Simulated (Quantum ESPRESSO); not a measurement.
```xyz
10
Lattice="0.0000 5.6454 5.6454 5.6454 0.0000 5.6454 5.6454 5.6454 0.0000" Properties=species:S:1:pos:R:3 pbc="T T T"
K      5.6454     5.6454     5.6454
Cs     8.4682     8.4682     8.4682
Cs     2.8227     2.8227     2.8227
Tl     0.0000     0.0000     0.0000
Cl     2.6247     5.6454     5.6454
Cl     8.6662     5.6454     5.6454
Cl     5.6454     2.6247     5.6454
Cl     5.6454     8.6662     5.6454
Cl     5.6454     5.6454     2.6247
Cl     5.6454     5.6454     8.6662
```
The cell comes from the Materials Project (a computed structure). It is Cs2KTlCl6 in Fm-3m; whether this form has been observed was not checked. Stability against distortions was not tested.

A lattice sum over point charges, one formal value an element (Cs +1, K +1, Tl +3, Cl -1), with no Sternheimer factor, costs far less than a self-consistent run. Taken along the main axis of each site's self-consistent tensor, it gives:

| site | V along that axis, point charges (a.u.) |
|---|---|
| Cl (atoms 5, 6, 7, 8, 9, 10) | 0.042 |

**Question.** How do the values of the PAW reconstruction of the field gradient on a scalar-relativistic PBE ground state (a modified build of Quantum ESPRESSO, JTH datasets) compare?

**Answer.** 
```tsv
site	Vzz, PAW (a.u.)	PAW over point charges
Cl	1.380	33
```
  Cores are frozen. Against all-electron runs on small test molecules, this scheme's |Vzz| missed by −3 to −9 % on Cl.
